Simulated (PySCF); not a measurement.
Mg4, SMILES [Mg]12[Mg]3[Mg]1[Mg]23 (connectivity only; charge and spin as stated), neutral, multiplicity 1.

The structure is a stationary point at PBE-D3(BJ)/def2-TZVP.

Method: PBE-D3(BJ)/def2-TZVP in PySCF.

Frequencies are harmonic and unscaled.

Modes within 1.5 cm⁻¹ of each other (mostly degenerate sets) share a row, with their intensities summed.

### Question
List the normal modes with their intensities. (Estimate from the structure and the level; the computed values follow.)

### Answer

```csv
mode,ν (cm⁻¹),IR (km/mol),moving atoms (share of kinetic energy)
1–2,148,0.0,Mg 100 %
3–5,174,3.0,Mg 100 %
6,199,0.0,Mg 100 %
```
